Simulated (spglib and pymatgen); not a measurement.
Bi2Pd5 structure problem

```cif
data_Bi4Pd10
_chemical_formula_sum 'Bi4 Pd10'
_space_group_name_H-M_alt 'P 1'
_space_group_IT_number 1
_cell_length_a 7.73054
_cell_length_b 7.73054
_cell_length_c 6.80214
_cell_angle_alpha 115.119
_cell_angle_beta 115.119
_cell_angle_gamma 44.618
loop_
_space_group_symop_operation_xyz
  'x, y, z'
loop_
_atom_site_label
_atom_site_type_symbol
_atom_site_fract_x
_atom_site_fract_y
_atom_site_fract_z
_atom_site_occupancy
Bi1 Bi 0.39954 0.39954 0.09537 1
Bi2 Bi 0.60046 0.60046 0.90463 1
Bi3 Bi 0.12925 0.12925 0.35467 1
Bi4 Bi 0.87075 0.87075 0.64533 1
Pd1 Pd 0.47523 0.97805 0.76415 1
Pd2 Pd 0.52477 0.02195 0.23585 1
Pd3 Pd 0.02195 0.52477 0.23585 1
Pd4 Pd 0.97805 0.47523 0.76415 1
Pd5 Pd 0.25145 0.74855 0.50000 1
Pd6 Pd 0.74855 0.25145 0.50000 1
Pd7 Pd 0.90365 0.90365 0.08865 1
Pd8 Pd 0.09635 0.09635 0.91135 1
Pd9 Pd 0.63300 0.63300 0.35809 1
Pd10 Pd 0.36700 0.36700 0.64191 1
```

**Question.** Find the space group, the conventional cell and the occupied Wyckoff positions.

**Answer.** Monoclinic, point group 2/m, Pearson symbol mS28; the primitive cell holds 14 atoms. Sites, in one of the equivalent choices of origin:

Space group C2/m (No. 12); a = 14.304 Å, b = 5.869 Å, c = 6.802 Å, α = γ = 90.00°, β = 117.31°

```tsv
atom	site	symmetry	x	y	z
Bi	4i	m	0.3995	0.0000	0.0954
Bi	4i	m	0.1293	0.0000	0.3547
Pd	8j	1	0.2734	0.2514	0.2358
Pd	4h	2	0.5000	0.2486	0.5000
Pd	4i	m	0.4036	0.5000	0.0887
Pd	4i	m	0.1330	0.5000	0.3581
```

Coordinates from mp-30464 of the Materials Project (computed, not measured). (spglib and pymatgen; tolerance 0.01 Å.)
